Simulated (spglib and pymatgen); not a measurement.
# Sm(Tl3Te2)3 in I4/m

Space group I4/m (No. 87); a = 9.046 Å, b = 9.046 Å, c = 13.542 Å, α = 90.00°, β = 90.00°, γ = 90.00°

```csv
atom,site,symmetry,x,y,z
Sm,2a,4/m..,0.0000,0.0000,0.0000
Tl,2b,4/m..,0.0000,0.0000,0.5000
Tl,16i,1,0.1553,0.3599,0.1583
Te,4e,4..,0.0000,0.0000,0.2359
Te,8h,m..,0.3225,0.1501,0.0000
```

In the conventional cell, repeated periodically, the Sm atom at (0.0000, 0.0000, 0.0000) of the first cell is removed; no atom relaxes.

### Question
What space group results, and how do the sites split?

### Answer
Tetragonal, point group 4/m (order 8, from 8), Pearson symbol tP31. (No energy is implied.) Sites in one of the equivalent settings:

Space group P4/m (No. 83); a = 9.046 Å, b = 9.046 Å, c = 13.542 Å, α = 90.00°, β = 90.00°, γ = 90.00°

```csv
atom,site,symmetry,x,y,z
Tl,1c,4/m..,0.5000,0.5000,0.0000
Tl,8l,1,0.1553,0.3599,0.1583
Tl,8l,1,0.3447,0.1401,0.3417
Te,2g,4..,0.0000,0.0000,0.2359
Te,2h,4..,0.5000,0.5000,0.2641
Te,4j,m..,0.3225,0.1501,0.0000
Sm,1d,4/m..,0.5000,0.5000,0.5000
Tl,1b,4/m..,0.0000,0.0000,0.5000
Te,4k,m..,0.1775,0.3499,0.5000
```

The structure is the DFT-relaxed one (GGA, GGA+U or r2SCAN) of Materials Project entry mp-1188848. By spglib and pymatgen, symprec 0.01 Å.
